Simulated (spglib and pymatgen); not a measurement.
Simulated powder pattern, Fe Kα, λ = 1.93735 Å (kinematic, ideal powder, no thermal factors, no anomalous dispersion; the 14 strongest lines at most, above 1 %, up to 2θ = 90°):

```tsv
2θ (°)	I/Imax (%)
22.06	6.3
25.52	1.9
36.41	100
44.99	24
52.44	44
59.20	2.6
65.52	33
70.05	2.3
77.34	25
83.01	1.9
88.62	20
```

Q: To which candidate does the pattern belong?
A. KRb2CrF6, Fm-3m (No. 225), a = b = c = 8.7700 Å, α = β = γ = 90.00°
B. KRb2MnF6, I4/mmm (No. 139), a = b = 6.2972 Å, c = 9.3409 Å, α = β = γ = 90.00°
C. KRb2MoF6, Fm-3m (No. 225), a = b = c = 9.2759 Å, α = β = γ = 90.00°

A: A, KRb2CrF6, Fm-3m (No. 225), a = b = c = 8.7700 Å, α = β = γ = 90.00°

Other candidates: KRb2MnF6, DFT-relaxed, Materials Project mp-1205717; KRb2MoF6, DFT-relaxed, Materials Project mp-554168.

The structure is the DFT-relaxed one (GGA, GGA+U or r2SCAN) of Materials Project entry mp-556264. Analysis: spglib and pymatgen, 0.01 Å.
